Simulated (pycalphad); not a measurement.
Computed with pycalphad from the COST 507 light-alloy database (1999), at 1 atm. These are 1990s assessments: newer ones move some temperatures and phases. Phase fractions are per mole of atoms.

Question: Give the equilibrium state of Al-0.4473Cu-2.026Mg (wt.%) at 900 K.

Answer: FCC_A1, fraction 0.906, with 0.24 Cu, 1.7 Mg wt.%; LIQUID, fraction 0.094, with 2.5 Cu, 5.3 Mg wt.%.

Question: Give the equilibrium state of Al-0.4473Cu-2.026Mg (wt.%) at 500 K.

Answer: FCC_A1, fraction 0.986, with 0.04 Cu, 1.6 Mg wt.%; TAU, fraction 0.012, with 21.7 Cu, 32.2 Mg wt.%; SPHASE, fraction 0.002, with 44.8 Cu, 17.1 Mg wt.%.

Database names, with the compositions (at.%) that they take in these runs: SPHASE: Al 50 Cu 25 Mg 25; TAU: Al 51-54 Mg 39 Cu 6-10. FCC_A1 is fcc.
